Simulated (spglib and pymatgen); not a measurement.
**RbV3O8 structure problem**

An unreduced description of a crystal follows.

```yaml
crystal:
  lattice:
    - [4.05062, 8.41690, 7.84887]
    - [0.00000, 8.41690, 0.00000]
    - [-5.00654, -8.41690, 0.00000]
  atoms:
    - { symbol: O, position: [0.25977, 0.19734, 0.78236] }
    - { symbol: O, position: [0.84107, 0.86124, 0.21256] }
    - { symbol: O, position: [0.81647, 0.48094, 0.65746] }
    - { symbol: O, position: [0.33667, 0.52644, 0.87336] }
    - { symbol: O, position: [0.59407, 0.92324, 0.86526] }
    - { symbol: O, position: [0.81647, 0.18054, 0.65746] }
    - { symbol: O, position: [0.58367, 0.46444, 0.22066] }
    - { symbol: O, position: [0.91797, 0.19034, 0.30356] }
    - { symbol: O, position: [0.66177, 0.06564, 0.73766] }
    - { symbol: O, position: [0.58367, 0.78904, 0.22066] }
    - { symbol: O, position: [0.51597, 0.32204, 0.34826] }
    - { symbol: O, position: [0.25977, 0.82734, 0.78236] }
    - { symbol: O, position: [0.36127, 0.20714, 0.42846] }
    - { symbol: O, position: [0.59407, 0.59864, 0.86526] }
    - { symbol: O, position: [0.91797, 0.56034, 0.30356] }
    - { symbol: O, position: [0.36127, 0.90674, 0.42846] }
    - { symbol: Rb, position: [0.15327, 0.50684, 0.17036] }
    - { symbol: Rb, position: [0.02447, 0.88084, 0.91556] }
    - { symbol: V, position: [0.40697, 0.18704, 0.80016] }
    - { symbol: V, position: [0.77077, 0.80884, 0.28576] }
    - { symbol: V, position: [0.77077, 0.20064, 0.28576] }
    - { symbol: V, position: [0.51477, 0.86944, 0.39446] }
    - { symbol: V, position: [0.66297, 0.51824, 0.69146] }
    - { symbol: V, position: [0.40697, 0.57884, 0.80016] }
```

Task: What is the symmetry of this crystal? Give space group, standard cell and sites.

Result: Monoclinic, point group 2/m, Pearson symbol mP24; the primitive cell holds 24 atoms. Sites, in one of the equivalent choices of origin:

Space group P2₁/m (No. 11); a = 5.007 Å, b = 8.417 Å, c = 7.907 Å, α = γ = 90.00°, β = 96.94°

| atom | site | symmetry | x | y | z |
|---|---|---|---|---|---|
| Rb | 2e | m | 0.0630 | 0.2500 | 0.9356 |
| V | 4f | 1 | 0.5609 | 0.0541 | 0.3181 |
| V | 2e | m | 0.0744 | 0.2500 | 0.4259 |
| O | 4f | 1 | 0.8869 | 0.0998 | 0.2724 |
| O | 4f | 1 | 0.4315 | 0.5650 | 0.1709 |
| O | 2e | m | 0.1218 | 0.7500 | 0.4271 |
| O | 2e | m | 0.4174 | 0.2500 | 0.2478 |
| O | 4f | 1 | 0.3171 | 0.0877 | 0.4948 |

The structure is the DFT-relaxed one (GGA, GGA+U or r2SCAN) of Materials Project entry mp-16864. By spglib and pymatgen, symprec 0.01 Å.
